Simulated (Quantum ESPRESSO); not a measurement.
CsRb2YBr6, space group Fm-3m (No. 225):

```yaml
crystal:
  lattice:
    - [0.00000, 6.20162, 6.20162]
    - [6.20162, 0.00000, 6.20162]
    - [6.20162, 6.20162, 0.00000]
  atoms:
    - { symbol: Cs, position: [0.50000, 0.50000, 0.50000] }
    - { symbol: Rb, position: [0.75000, 0.75000, 0.75000] }
    - { symbol: Rb, position: [0.25000, 0.25000, 0.25000] }
    - { symbol: Y, position: [0.00000, 0.00000, 0.00000] }
    - { symbol: Br, position: [0.77454, 0.22546, 0.22546] }
    - { symbol: Br, position: [0.22546, 0.77454, 0.77454] }
    - { symbol: Br, position: [0.22546, 0.77454, 0.22546] }
    - { symbol: Br, position: [0.77454, 0.22546, 0.77454] }
    - { symbol: Br, position: [0.22546, 0.22546, 0.77454] }
    - { symbol: Br, position: [0.77454, 0.77454, 0.22546] }
```
The cell comes from the Materials Project (a computed structure). It is CsRb2YBr6 in Fm-3m; whether this form has been observed was not checked. Stability against distortions was not tested. The run has no spin polarisation.

```
site  Wyckoff letter  site symmetry
----  --------------  -------------
Cs                 b           m-3m
Rb                 c           -43m
Y                  a           m-3m
Br                 e            4mm
```

Cores are frozen. Against all-electron runs on small test molecules, this scheme's |Vzz| missed by −5 % on Br.

Task: Where does symmetry force the field gradient to vanish or to be axial, and what does PBE PAW (JTH datasets; density from pw.x of a modified build of Quantum ESPRESSO, gradients reconstructed from it by a script) give?

Result: 
```json
[
 {"site": "Cs", "by symmetry": "vanishes (cubic site)", "Vzz (a.u.)": "0", "η_Q": "–"},
 {"site": "Rb", "by symmetry": "vanishes (cubic site)", "Vzz (a.u.)": "0", "η_Q": "–"},
 {"site": "Y", "by symmetry": "vanishes (cubic site)", "Vzz (a.u.)": "0", "η_Q": "–"},
 {"site": "Br", "by symmetry": "axial, η = 0 (an axis of order 3 or more)", "Vzz (a.u.)": "0.710", "η_Q": "0.00"}
]
```
